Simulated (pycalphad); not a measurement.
Effect of Cu content in Al-Mg-Cu

CALPHAD calculation (pycalphad, COST 507 light-alloy database (1999)), 1 atm. These are 1990s assessments: newer ones move some temperatures and phases. Phase fractions are per mole of atoms. Kinetics are ignored, which matters at the lower temperatures.

```csv
alloy,liquidus (K),first solid,solidus (K),phases at 420 K
Al-0.4477Mg-1.124Cu (wt.%),928,FCC_A1,897,"FCC_A1 0.98, SPHASE 0.02, ALCU_THETA under 0.01"
Al-0.4467Mg-1.495Cu (wt.%),927,FCC_A1,888,"FCC_A1 0.98, SPHASE 0.02, ALCU_THETA 0.01"
Al-0.4448Mg-2.233Cu (wt.%),925,FCC_A1,871,"FCC_A1 0.97, SPHASE 0.02, ALCU_THETA 0.02"
Al-0.4355Mg-5.83Cu (wt.%),916,FCC_A1,813,"FCC_A1 0.92, ALCU_THETA 0.06, SPHASE 0.02"
```

Database names, with the compositions (at.%) that they take in these runs: ALCU_THETA: Al 67 Cu 32; SPHASE: Al 50 Mg 25 Cu 25. FCC_A1 is fcc.
